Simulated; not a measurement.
Breaking the C1–H3 bond in C2H2 (SMILES [C]=C) (multiplicity 1 held, fragments rigid). Energies count from the point at 1.087 Å.
Geometry at that point (charge 0, multiplicity 1):
```xyz
4

C     -0.435     0.065     0.179
C      0.748    -0.113    -0.308
H     -0.602     0.793     0.970
H     -1.277    -0.510    -0.197
```

Signs of static correlation in cc-pVDZ, from runs.

| R (Å) | T1 of restricted CCSD | ⟨S²⟩ of UHF | largest double amplitude of restricted CCSD |
|---|---|---|---|
| 0.870 | 0.016 | 0.160 | 0.121 |
| 0.979 | 0.016 | 0.157 | 0.120 |
| 1.087 | 0.016 | 0.155 | 0.119 |
| 1.196 | 0.016 | 0.155 | 0.119 |
| 1.305 | 0.017 | 0.159 | 0.119 |
| 1.468 | 0.018 | 0.186 | 0.119 |
| 1.631 | 0.020 | 0.425 | 0.119 |
| 1.903 | 0.028 | 0.967 | 0.179 |
| 2.175 | [?] | 1.194 | [?] |
| 2.501 | 0.062 | 1.301 | 0.507 |
| 2.936 | 0.082 | 1.347 | 0.676 |
| 3.480 | 0.091 | 1.361 | 0.796 |

Fill in the missing entries.


- 2.175, T1 of restricted CCSD: 0.041
- 2.175, largest double amplitude of restricted CCSD: 0.338

Doubts at one or more of the structures used: a restricted determinant that unrestricted orbitals would lower (R-CCSD(T)/cc-pVDZ); other coupled-cluster roots lie near (R-CCSD(T)/cc-pVDZ); T1 above 0.05 (R-CCSD(T)/cc-pVDZ, U-CCSD(T)/cc-pVDZ); a spin-contaminated determinant (U-CCSD(T)/cc-pVDZ); the program's own flag: large difference (U-CCSD(T)/cc-pVDZ).
